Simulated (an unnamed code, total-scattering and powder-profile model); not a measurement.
**Ni₃SnAs: reading the sample from its peak shapes and positions**

Space group Pm-3m (no. 221), a = 4.3364 Å.

```
site  atom    x    y    z
  1a    Sn    0    0    0
  1b    As  1/2  1/2  1/2
  3c    Ni  1/2  1/2    0
```

A made-up structure: cell and coordinates come from a PBEsol relaxation of a made-up starting structure.

Simulated profile: kinematic lines, pseudo-Voigt shape with a Gaussian part from the instrument and a Lorentzian part 0.9λ/(D cos θ) + 4ε tan θ from the sample; no absorption or asymmetry.

Set-up: Mo Kα1+Kα2 X-rays, λ = 0.709319 Å (Kα1); 2° to 45° in steps of 0.02°; instrument width H² = U tan²θ + V tan θ + W with U = 0.024, V = -0.00412, W = 0.00369 deg²; strongest peak 10000 counts, Poisson noise, background 2 % of it at low angle.

Reference scan (large, strain-free, randomly oriented crystallites), peaks as picked:

```csv
2θ (°),height,FWHM (°)
9.390,2.8,0.102
13.284,61.6,0.079
13.359,30.6,0.018
16.287,76.6,0.069
16.387,36.9,0.042
18.829,100.0,0.070
18.944,52.1,0.051
21.073,1.0,0.076
23.113,24.3,0.070
23.256,12.4,0.062
26.750,63.3,0.073
26.916,32.5,0.069
29.978,10.6,0.072
30.164,5.1,0.072
31.479,25.6,0.070
31.673,12.3,0.072
32.916,19.4,0.072
33.122,9.5,0.073
35.639,11.0,0.076
35.862,5.0,0.077
38.192,7.4,0.081
38.432,3.7,0.078
40.606,4.6,0.076
40.864,2.4,0.082
```

Second sample, same set-up:

```
2θ (°)  height  FWHM (°)
 9.394     4.1     0.115
13.290    72.5     0.149
16.293    80.4     0.175
18.833   100.0     0.194
21.084     1.1     0.109
23.116    21.0     0.234
26.752    49.8     0.264
29.977     7.6     0.195
31.479    17.1     0.304
31.656    10.2     0.061
32.919    13.5     0.202
35.647     7.1     0.214
38.210     4.9     0.213
40.603     2.9     0.322
41.765     4.2     0.234
42.904    10.4     0.248
```

Picked widths are read at half the prominence, so those of peaks with close neighbours or at the end of the range are artefacts.

With this source every line has a Kα2 partner of half the height 0.693° tan θ higher; where the pair is resolved both are picked and the widths read narrow. Widths of the Kα1 components of isolated lines, as a doublet fit would give them without noise (reference, second sample): 100 0.059° and 0.082°, 110 0.059° and 0.093°, 111 0.060° and 0.102°, 200 0.061° and 0.111°, 211 0.062° and 0.126°, 220 0.064° and 0.140°, 310 0.066° and 0.152°, 311 0.067° and 0.159°, 222 0.068° and 0.165°, 321 0.070° and 0.176°, 400 0.072° and 0.188°, 411+330 0.074° and 0.199°.

**Question.** What is different about the second sample, and by how much?

The peaks are wider. Take the Kα1 widths H, against H₀ of the reference:

| hkl | 2θ (°) | H (°) | H₀ (°) | β cos θ (10⁻³) | 4 sin θ |
| --- | --- | --- | --- | --- | --- |
| 100 | 9.38 | 0.082 | 0.059 | 0.670 | 0.327 |
| 110 | 13.28 | 0.093 | 0.059 | 0.947 | 0.463 |
| 111 | 16.29 | 0.102 | 0.060 | 1.159 | 0.567 |
| 200 | 18.83 | 0.111 | 0.061 | 1.333 | 0.654 |
| 211 | 23.11 | 0.126 | 0.062 | 1.627 | 0.801 |
| 220 | 26.75 | 0.140 | 0.064 | 1.875 | 0.925 |
| 310 | 29.98 | 0.152 | 0.066 | 2.093 | 1.035 |
| 311 | 31.48 | 0.159 | 0.067 | 2.194 | 1.085 |
| 222 | 32.92 | 0.165 | 0.068 | 2.290 | 1.133 |
| 321 | 35.64 | 0.176 | 0.070 | 2.471 | 1.224 |
| 400 | 38.19 | 0.188 | 0.072 | 2.640 | 1.309 |
| 411+330 | 40.61 | 0.199 | 0.074 | 2.800 | 1.388 |

With β = H − H₀²/H in radians, a Williamson–Hall line β cos θ = 0.9λ/D + 4ε sin θ has intercept 0.021×10⁻³ and slope 2.002×10⁻³, so no size broadening shows and ε ≈ 0.0020.

The simulation used microstrain 0.002.

The run (unnamed code, cell relaxation, PBEsol, spin-polarised, Ni3SnAs, 5 atoms, k-mesh 6×6×6, cutoff 420 eV) took 14 s on 4 threads of Arm Neoverse V2, shared host.

[Logs are printed without paths, hosts, clocks, repeated set-up lines and the standing remarks that a program may print on its own settings, such as how far it seeks lower states.]

[A formula made up here can match a known compound.]
